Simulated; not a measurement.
# S on Rh(111): change of the work function, part 2 of 4

How does S on the fcc site change the work function of Rh(111) as the layer fills?

Plane-wave DFT, PBE, built-in PAW.

So far, work function, upper face (eV): step 2 (the clean slab) 5.17.

## (3) The covered slab, k-mesh 4×4×1, coverage 0.111 ML

System of this step: Rh36S (S/Rh(111)). The cell holds 37 atoms: 36 Rh and 1 S. Cell: a = 8.061 Å, b = 8.061 Å, c = 26.590 Å, α = 90.0°, β = 90.0°, γ = 60.0°. Vacuum lies along c.

The clean slab as it ended is repeated in the plane and the adsorbate is set on one face; the cell's size fixes the coverage, and the k-mesh shrinks with it to keep the sampling density about even. Adsorbate and upper layers relax, since the dipole depends on the height.

The input, input.yaml:

```yaml
crystal:
  lattice:
    - [8.0610173054, -1.0e-10, 0.0]
    - [4.0305086528, 6.9810457668, 0.0]
    - [0.0, 0.0, 26.5901879525]
  atoms:
    - { symbol: Rh, position: [0.0, 0.0, 0.3384707177] }
    - { symbol: Rh, position: [0.1111111111, 0.1111111111, 0.420979763] }
    - { symbol: Rh, position: [0.2222222222, 0.2222222222, 0.5033468765] }
    - { symbol: Rh, position: [0.0, 0.0, 0.5856976453] }
    - { symbol: Rh, position: [0.0, 0.3333333333, 0.3384707177] }
    - { symbol: Rh, position: [0.1111111111, 0.4444444444, 0.420979763] }
    - { symbol: Rh, position: [0.2222222222, 0.5555555556, 0.5033468765] }
    - { symbol: Rh, position: [0.0, 0.3333333333, 0.5856976453] }
    - { symbol: Rh, position: [0.0, 0.6666666667, 0.3384707177] }
    - { symbol: Rh, position: [0.1111111111, 0.7777777778, 0.420979763] }
    - { symbol: Rh, position: [0.2222222222, 0.8888888889, 0.5033468765] }
    - { symbol: Rh, position: [0.0, 0.6666666667, 0.5856976453] }
    - { symbol: Rh, position: [0.3333333333, 0.0, 0.3384707177] }
    - { symbol: Rh, position: [0.4444444444, 0.1111111111, 0.420979763] }
    - { symbol: Rh, position: [0.5555555556, 0.2222222222, 0.5033468765] }
    - { symbol: Rh, position: [0.3333333333, 0.0, 0.5856976453] }
    - { symbol: Rh, position: [0.3333333333, 0.3333333333, 0.3384707177] }
    - { symbol: Rh, position: [0.4444444444, 0.4444444444, 0.420979763] }
    - { symbol: Rh, position: [0.5555555556, 0.5555555556, 0.5033468765] }
    - { symbol: Rh, position: [0.3333333333, 0.3333333333, 0.5856976453] }
    - { symbol: Rh, position: [0.3333333333, 0.6666666667, 0.3384707177] }
    - { symbol: Rh, position: [0.4444444444, 0.7777777778, 0.420979763] }
    - { symbol: Rh, position: [0.5555555556, 0.8888888889, 0.5033468765] }
    - { symbol: Rh, position: [0.3333333333, 0.6666666667, 0.5856976453] }
    - { symbol: Rh, position: [0.6666666667, 0.0, 0.3384707177] }
    - { symbol: Rh, position: [0.7777777778, 0.1111111111, 0.420979763] }
    - { symbol: Rh, position: [0.8888888889, 0.2222222222, 0.5033468765] }
    - { symbol: Rh, position: [0.6666666667, 0.0, 0.5856976453] }
    - { symbol: Rh, position: [0.6666666667, 0.3333333333, 0.3384707177] }
    - { symbol: Rh, position: [0.7777777778, 0.4444444444, 0.420979763] }
    - { symbol: Rh, position: [0.8888888889, 0.5555555556, 0.5033468765] }
    - { symbol: Rh, position: [0.6666666667, 0.3333333333, 0.5856976453] }
    - { symbol: Rh, position: [0.6666666667, 0.6666666667, 0.3384707177] }
    - { symbol: Rh, position: [0.7777777778, 0.7777777778, 0.420979763] }
    - { symbol: Rh, position: [0.8888888889, 0.8888888889, 0.5033468765] }
    - { symbol: Rh, position: [0.6666666667, 0.6666666667, 0.5856976453] }
    - { symbol: S, position: [0.1111111111, 0.1111111111, 0.6615292823] }
kpoints:
  mp_grid: { grid: [4, 4, 1] }
hamiltonian:
  xc: pbe
scf:
  occupations: { method: fermi_dirac, width: 0.1 }
  convergence: { dr2_threshold: 1.0e-08 }
efield:
  axis: 3
  dipole_correction: true
  ramp_position: 0.97
  ramp_width: 0.06
relax:
  f_tol: 0.02
  max_steps: 60
  constraints:
    - { sites: [0, 1, 4, 5, 8, 9, 12, 13, 16, 17, 20, 21, 24, 25, 28, 29, 32, 33] }
output:
  write_potential: true
  write_density: true
  volumetric_format: npy
```

On the command line:

```sh
dft run input.yaml --threads 4 --pin off --max-ram 16384MiB --backend cpu --events-out ev --progress --plain --runs-dir out
```

Numbers of over 12 decimals in the logs are rounded to 6 here.

The log of the run:

```text
[...]
Crystal: 37 atoms, lattice volume = 1496.345 Å³
Basis set: ecut = 420 eV, 29303 PW (Γ), exchange–correlation on 108×108×360 points (8 copies of the dense FFT grid, shifted against one another)
Bands: 371, of which v1, the nominal top of the filled ones, is band 309 counted from 1 (308 counted from 0)
Symmetry: 6 space group operations
[...]
k-points: 4 of 16 (time reversal used)
[...]
SCF iter   1: F=—  HF=-231394.090473 eV  |F-HF|=—  |Δ(HF+E_count)|=         —  Δρ=4.43e-3  dr2=2.01e0  ethr=1.77e-3  p=-0.030 e·Å  D=-3.64e-3 V/Å  ΔV_dip=0.10 eV  dr2_dipole=7.30e-1  V_vac-E_F(+/−)=5.11/5.02 eV  ⟨swp⟩=8.0  Hψ=6660  notcnv=0  defer=31
[...]
SCF iter  10: F=-231394.082115 eV  HF=-231394.082115 eV  |F-HF|=3.98e-8  |Δ(HF+E_count)|=   2.61e-8  Δρ=2.91e-7  dr2=2.56e-9  ethr=1.62e-12  p=-0.061 e·Å  D=-7.34e-3 V/Å  ΔV_dip=0.20 eV  dr2_dipole=4.70e-11  V_vac-E_F(+/−)=5.36/5.16 eV  ⟨swp⟩=9.0  Hψ=9992  notcnv=0
SCF 1 converged in 10 iterations: F = -231394.082115 eV  dr2 = 2.56e-9
[...]
relax step   1: F+E_penalty+E_count = -231394.08211541 eV  Δ(F+E_penalty+E_count) = +0.000e0 eV  max|allowed force component| = 3.186e0 eV/Å  Δτ_max = 0.0000 Å  (10 SCF iters, accepted)
[...]
SCF iter  10: F=-231394.726890 eV  HF=-231394.726890 eV  |F-HF|=6.66e-8  |Δ(HF+E_count)|=   1.45e-7  Δρ=4.70e-7  dr2=5.84e-9  ethr=1.62e-12  p=-0.019 e·Å  D=-2.28e-3 V/Å  ΔV_dip=0.06 eV  dr2_dipole=6.14e-10  V_vac-E_F(+/−)=5.23/5.17 eV  ⟨swp⟩=9.0  Hψ=10047  notcnv=0
SCF 2 converged in 10 iterations: F = -231394.726890 eV  dr2 = 5.84e-9
relax step   2: F+E_penalty+E_count = -231394.72689001 eV  Δ(F+E_penalty+E_count) = -6.448e-1 eV  max|allowed force component| = 1.656e0 eV/Å  Δτ_max = 0.1948 Å  (10 SCF iters, accepted)
SCF iter   1: F=—  HF=-231394.870542 eV  |F-HF|=—  |Δ(HF+E_count)|=         —  Δρ=3.18e-3  dr2=1.25e-1  ethr=2.69e-4  p=-0.019 e·Å  D=-2.28e-3 V/Å  ΔV_dip=0.06 eV  dr2_dipole=8.50e-4  V_vac-E_F(+/−)=5.23/5.17 eV  ⟨swp⟩=4.5  Hψ=3707  notcnv=0  defer=73
[...]
SCF iter  10: F=-231394.856900 eV  HF=-231394.856900 eV  |F-HF|=9.99e-8  |Δ(HF+E_count)|=   2.20e-7  Δρ=5.41e-7  dr2=7.45e-9  ethr=1.62e-12  p=0.000 e·Å  D=3.28e-5 V/Å  ΔV_dip=-0.00 eV  dr2_dipole=1.24e-10  V_vac-E_F(+/−)=5.16/5.16 eV  ⟨swp⟩=9.0  Hψ=9908  notcnv=0
SCF 3 converged in 10 iterations: F = -231394.856900 eV  dr2 = 7.45e-9
[...]
relax step   3: F+E_penalty+E_count = -231394.85689962 eV  Δ(F+E_penalty+E_count) = -1.300e-1 eV  max|allowed force component| = 6.716e-1 eV/Å  Δτ_max = 0.1699 Å  (10 SCF iters, accepted)
[...]
relax step   4: F+E_penalty+E_count = -231394.87302219 eV  Δ(F+E_penalty+E_count) = -1.612e-2 eV  max|allowed force component| = 8.187e-2 eV/Å  Δτ_max = 0.0480 Å  (9 SCF iters, accepted)
SCF iter   1: F=—  HF=-231394.872853 eV  |F-HF|=—  |Δ(HF+E_count)|=         —  Δρ=6.37e-4  dr2=1.18e-2  ethr=3.79e-6  p=-0.006 e·Å  D=-6.98e-4 V/Å  ΔV_dip=0.02 eV  dr2_dipole=3.60e-3  V_vac-E_F(+/−)=5.18/5.16 eV  ⟨swp⟩=3.0  Hψ=3228  notcnv=0  defer=71
[...]
SCF iter   8: F=-231394.874163 eV  HF=-231394.874163 eV  |F-HF|=3.41e-8  |Δ(HF+E_count)|=   7.20e-8  Δρ=2.82e-7  dr2=1.44e-9  ethr=1.62e-12  p=-0.005 e·Å  D=-5.83e-4 V/Å  ΔV_dip=0.02 eV  dr2_dipole=2.01e-12  V_vac-E_F(+/−)=5.18/5.16 eV  ⟨swp⟩=9.0  Hψ=9478  notcnv=0
SCF 5 converged in 8 iterations: F = -231394.874163 eV  dr2 = 1.44e-9
relax step   5: F+E_penalty+E_count = -231394.87416263 eV  Δ(F+E_penalty+E_count) = -1.140e-3 eV  max|allowed force component| = 1.199e-2 eV/Å  Δτ_max = 0.0108 Å  (8 SCF iters, accepted)
NSCF: frozen V_eff on 4 k-points
[...]
SCF converged after 8 iterations
Free energy (F): -231394.874163 eV
[...]
Internal energy: -231392.992733 eV  (E = F + TS)
E sigma→0 (E₀):  -231393.933448 eV
Entropy (-TS):   -1.881429 eV (-50.849 meV/atom)
Fermi energy:    4.102057 eV
Dipole field:    D = -0.000583 V/Å  (p = -0.004819 e·Å, saw-weighted, corrected)
Work function:   Φ+ = 5.1783 eV   Φ− = 5.1628 eV
[...]
--- Forces (eV/Å), atoms counted from 1 ---
  atom   1  Rh     0.04865788     0.02809264     0.04507154
  atom   2  Rh     0.00000000     0.00000000    -0.00338864
  atom   3  Rh     0.00540040     0.00311792    -0.00048523
  atom   4  Rh     0.00259358     0.00149741     0.01102613
  atom   5  Rh    -0.00000000    -0.05618528     0.04507154
  atom   6  Rh    -0.01589598     0.01953829     0.03162188
  atom   7  Rh    -0.00022562     0.00013026     0.00091275
  atom   8  Rh    -0.00000000    -0.00299481     0.01102613
  atom   9  Rh     0.00088117    -0.00050874     0.10134325
  atom  10  Rh    -0.02486865     0.00399717     0.03162188
  atom  11  Rh    -0.00000000    -0.00623585    -0.00048523
  atom  12  Rh    -0.00055367     0.00031966     0.00363743
  atom  13  Rh    -0.04865788     0.02809264     0.04507154
  atom  14  Rh     0.00897267    -0.02353547     0.03162188
  atom  15  Rh    -0.00000000    -0.00026052     0.00091275
  atom  16  Rh    -0.00259358     0.00149741     0.01102613
  atom  17  Rh     0.01531648     0.00884297     0.00897282
  atom  18  Rh     0.00000000     0.00000000    -0.08630041
  atom  19  Rh     0.00022562     0.00013026     0.00091275
  atom  20  Rh     0.00429663     0.00248066     0.00503386
  atom  21  Rh    -0.00000000    -0.01768595     0.00897282
  atom  22  Rh     0.02486865     0.00399717     0.03162188
  atom  23  Rh     0.00775407    -0.00447682     0.00241440
  atom  24  Rh    -0.00000000    -0.00496132     0.00503386
  atom  25  Rh     0.00000000     0.00101748     0.10134325
  atom  26  Rh    -0.00897267    -0.02353547     0.03162188
  atom  27  Rh    -0.00540040     0.00311792    -0.00048523
  atom  28  Rh    -0.00000000    -0.00063932     0.00363743
  atom  29  Rh    -0.01531648     0.00884297     0.00897282
  atom  30  Rh     0.01589598     0.01953829     0.03162188
  atom  31  Rh     0.00000000     0.00895363     0.00241440
  atom  32  Rh    -0.00429663     0.00248066     0.00503386
  atom  33  Rh    -0.00088117    -0.00050874     0.10134325
  atom  34  Rh     0.00000000     0.00000000    -0.62182701
  atom  35  Rh    -0.00775407    -0.00447682     0.00241440
  atom  36  Rh     0.00055367     0.00031966     0.00363743
  atom  37  S     -0.00000000     0.00000000    -0.01199313
  max |Σ_I F_I| component: 2.96e-6 eV/Å
--- Band table (eV) ---
  k-point 0: bands = [... 305 lower, 3.9815, 3.9960, 4.0434, 4.0434, 4.0505, 4.0505, 4.0856, 4.0900, ... 58 higher]
  k-point 1: bands = [... 305 lower, 3.9668, 4.0094, 4.0636, 4.0772, 4.1236, 4.1458, 4.1711, 4.2025, ... 58 higher]
  k-point 2: bands = [... 305 lower, 3.9705, 4.0220, 4.0726, 4.1452, 4.1477, 4.2475, 4.2500, 4.2718, ... 58 higher]
  k-point 3: bands = [... 305 lower, 3.9378, 4.0550, 4.1177, 4.1672, 4.2224, 4.2373, 4.2721, 4.2988, ... 58 higher]
--- Relaxed structure (5 steps of the walk, 5 accepted, 0 SCFs on fresh bases) ---
  F+E_penalty+E_count = -231394.87416263 eV   max|allowed force component| = 1.199e-2 eV/Å
  atoms:
    - { symbol: Rh, position: [1.1111113280699722e-11, 1.1111113280699718e-11, 0.338471] }
    - { symbol: Rh, position: [0.111111, 0.111111, 0.420980] }
    - { symbol: Rh, position: [0.221642, 0.221642, 0.503554] }
    - { symbol: Rh, position: [-0.00260857, -0.00260857, 0.588882] }
    - { symbol: Rh, position: [1.1111112030448567e-11, 0.333333, 0.338471] }
    - { symbol: Rh, position: [0.111111, 0.444444, 0.420980] }
    - { symbol: Rh, position: [0.221882, 0.555726, 0.503280] }
    - { symbol: Rh, position: [-0.00260857, 0.338550, 0.588882] }
    - { symbol: Rh, position: [-2.2222224060897133e-11, 0.666667, 0.338471] }
    - { symbol: Rh, position: [0.111111, 0.777778, 0.420980] }
    - { symbol: Rh, position: [0.221642, 0.890050, 0.503554] }
    - { symbol: Rh, position: [0.00015255, 0.666590, 0.585246] }
    - { symbol: Rh, position: [0.333333, 1.1111113280699718e-11, 0.338471] }
    - { symbol: Rh, position: [0.444444, 0.111111, 0.420980] }
    - { symbol: Rh, position: [0.555726, 0.221882, 0.503280] }
    - { symbol: Rh, position: [0.338550, -0.00260857, 0.588882] }
    - { symbol: Rh, position: [0.333333, 0.333333, 0.338471] }
    - { symbol: Rh, position: [0.444444, 0.444444, 0.420980] }
    - { symbol: Rh, position: [0.555726, 0.555726, 0.503280] }
    - { symbol: Rh, position: [0.335716, 0.335716, 0.585571] }
    - { symbol: Rh, position: [0.333333, 0.666667, 0.338471] }
    - { symbol: Rh, position: [0.444444, 0.777778, 0.420980] }
    - { symbol: Rh, position: [0.555749, 0.888792, 0.503437] }
    - { symbol: Rh, position: [0.335716, 0.661900, 0.585571] }
    - { symbol: Rh, position: [0.666667, -2.2222204306928896e-11, 0.338471] }
    - { symbol: Rh, position: [0.777778, 0.111111, 0.420980] }
    - { symbol: Rh, position: [0.890050, 0.221642, 0.503554] }
    - { symbol: Rh, position: [0.666590, 0.00015255, 0.585246] }
    - { symbol: Rh, position: [0.666667, 0.333333, 0.338471] }
    - { symbol: Rh, position: [0.777778, 0.444444, 0.420980] }
    - { symbol: Rh, position: [0.888792, 0.555749, 0.503437] }
    - { symbol: Rh, position: [0.661900, 0.335716, 0.585571] }
    - { symbol: Rh, position: [0.666667, 0.666667, 0.338471] }
    - { symbol: Rh, position: [0.777778, 0.777778, 0.420980] }
    - { symbol: Rh, position: [0.888792, 0.888792, 0.503437] }
    - { symbol: Rh, position: [0.666590, 0.666590, 0.585246] }
    - { symbol: S, position: [0.111111, 0.111111, 0.649406] }
```

Run time: 10 min. Hardware: 4 threads of Arm Neoverse V1, shared host; peak memory 9.2 GiB.

Relaxation path:

```tsv
step	energy less that of the first step (eV)	largest force component (eV/Å)
1	0.0000	3.1858
2	-0.6448	1.6565
3	-0.7748	0.6716
4	-0.7909	0.0819
5	-0.7920	0.0120
```

Forces are held to the 6 operations that the run works with; a distortion that breaks them can't arise in this run.

The atoms that moved most (Å):

```tsv
atom	dx	dy	dz	length
S37	0.000	0.000	-0.322	0.322
Rh8	0.000	0.036	0.085	0.092
Rh16	0.032	-0.018	0.085	0.092
Rh4	-0.032	-0.018	0.085	0.092
Rh24	0.000	-0.033	-0.003	0.033
Rh20	0.029	0.017	-0.003	0.033
Rh32	-0.029	0.017	-0.003	0.033
Rh12	0.001	-0.001	-0.012	0.012
```

Final coordinates:

```
Rh S
1.0
     8.06102    0.00000    0.00000
     4.03051    6.98105    0.00000
     0.00000    0.00000   26.59019
Rh S
36 1
Direct
  0.00000 0.00000 0.33847
  0.11111 0.11111 0.42098
  0.22164 0.22164 0.50355
  0.99739 0.99739 0.58888
  0.00000 0.33333 0.33847
  0.11111 0.44444 0.42098
  0.22188 0.55573 0.50328
  0.99739 0.33855 0.58888
  0.00000 0.66667 0.33847
  0.11111 0.77778 0.42098
  0.22164 0.89005 0.50355
  0.00015 0.66659 0.58525
  0.33333 0.00000 0.33847
  0.44444 0.11111 0.42098
  0.55573 0.22188 0.50328
  0.33855 0.99739 0.58888
  0.33333 0.33333 0.33847
  0.44444 0.44444 0.42098
  0.55573 0.55573 0.50328
  0.33572 0.33572 0.58557
  0.33333 0.66667 0.33847
  0.44444 0.77778 0.42098
  0.55575 0.88879 0.50344
  0.33572 0.66190 0.58557
  0.66667 0.00000 0.33847
  0.77778 0.11111 0.42098
  0.89005 0.22164 0.50355
  0.66659 0.00015 0.58525
  0.66667 0.33333 0.33847
  0.77778 0.44444 0.42098
  0.88879 0.55575 0.50344
  0.66190 0.33572 0.58557
  0.66667 0.66667 0.33847
  0.77778 0.77778 0.42098
  0.88879 0.88879 0.50344
  0.66659 0.66659 0.58525
  0.11111 0.11111 0.64941
```

Numbers from this step:

- energy at zero smearing: -231393.9334 eV
- work function, upper face: 5.178 eV
- dipole along the normal: -0.004819 e·Å

Running mean over 2.194 Å of the planar mean; the ramp of the sawtooth is left out. Electron's electrostatic potential energy less the Fermi level against z:

z (Å), electron's electrostatic potential energy less the Fermi level (eV) and a bar from the least value:
```
      3.5        5.2 ##############################
      4.0        5.2 ##############################
      4.5        5.2 ##############################
      5.0        5.2 ##############################
      5.5        5.1 ##############################
      6.0        5.1 ##############################
      6.5        4.9 ##############################
      7.0        4.1 ############################
      7.5        1.0 #######################
      8.0       -5.6 #############
      8.5      -11.0 ####
      9.0      -12.7 #
      9.5      -13.0 #
     10.0      -13.1 
     10.5      -13.1 
     11.0      -13.2 
     11.5      -13.3 
     12.0      -13.3 
     12.5      -13.3 
     13.0      -13.2 
     13.5      -13.2 
     14.0      -13.0 
     14.5      -12.9 #
     15.0      -12.9 #
     15.5      -12.9 #
     16.0      -12.0 ##
     16.5       -7.7 #########
     17.0       -1.2 ####################
     17.5        2.7 ##########################
     18.0        3.9 ############################
     18.5        4.6 #############################
     19.0        5.0 ##############################
     19.5        5.1 ##############################
     20.0        5.2 ##############################
     20.5        5.2 ##############################
     21.0        5.2 ##############################
     21.5        5.2 ##############################
     22.0        5.2 ##############################
     22.5        5.2 ##############################
     23.0        5.2 ##############################
```

The relaxation took 5 steps and lowered the energy by 0.79 eV; the largest force on the free atoms ends at 0.012 eV/Å.

The covered face has 5.18 eV, +0.01 eV against the clean one; the bare back face has moved by -0.01 eV, a measure of how thin the slab is.

(Continued in part 3 of 4.)

[Logs are printed without paths, hosts, clocks, repeated set-up lines and the standing remarks that a program may print on its own settings, such as how far it seeks lower states.]

[Hosts, paths, dates, database ids (printed as entryN), source tags and the programs' standing remarks are cut or masked in the printed files.]

[Maps of the electrostatic potential energy from the program leave out the sawtooth potential of an applied field or a dipole correction, so their vacuum need not be flat; planar profiles and work functions include it.]
